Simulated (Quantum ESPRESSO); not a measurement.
LiScF4, space group I4₁/a (No. 88):

```
CELL_PARAMETERS angstrom
     -2.52879     2.52879     5.08996
      2.52879    -2.52879     5.08996
      2.52879     2.52879    -5.08996
ATOMIC_POSITIONS crystal
  Li 0.00000 0.00000 0.00000
  Li 0.75000 0.25000 0.50000
  Sc 0.25000 0.75000 0.50000
  Sc 0.50000 0.50000 0.00000
  F  0.25868 0.37008 0.46782
  F  0.12008 0.15226 0.61140
  F  0.90226 0.79086 0.53218
  F  0.54086 0.50868 0.38860
  F  0.49132 0.87992 0.03218
  F  0.62992 0.09774 0.88860
  F  0.84774 0.45914 0.96782
  F  0.20914 0.74132 0.11140
```
The geometry is a computed Materials Project entry, not a measured one. It is LiScF4 in I4₁/a; whether this form has been observed was not checked. Stability against distortions was not tested. The run has no spin polarisation.

```tsv
site	Wyckoff letter	site symmetry
Li	a	-4
Sc	b	-4
F	f	1
```

Cores are frozen. Against all-electron runs on small test molecules, this scheme's |Vzz| missed by −6 to +4 % (−29 % in KF) on F. Where η passes 0.9 the sign of Vzz means little.

Task: Where does symmetry force the field gradient to vanish or to be axial, and what does PBE PAW (JTH datasets; density from pw.x of a modified build of Quantum ESPRESSO, gradients reconstructed from it by a script) give?

Result: 
| site | by symmetry | Vzz (a.u.) | η_Q |
|---|---|---|---|
| Li | axial, η = 0 (an axis of order 3 or more) | under 0.02 | – |
| Sc | axial, η = 0 (an axis of order 3 or more) | under 0.02 | – |
| F | η is free | -0.478 | 0.91 |
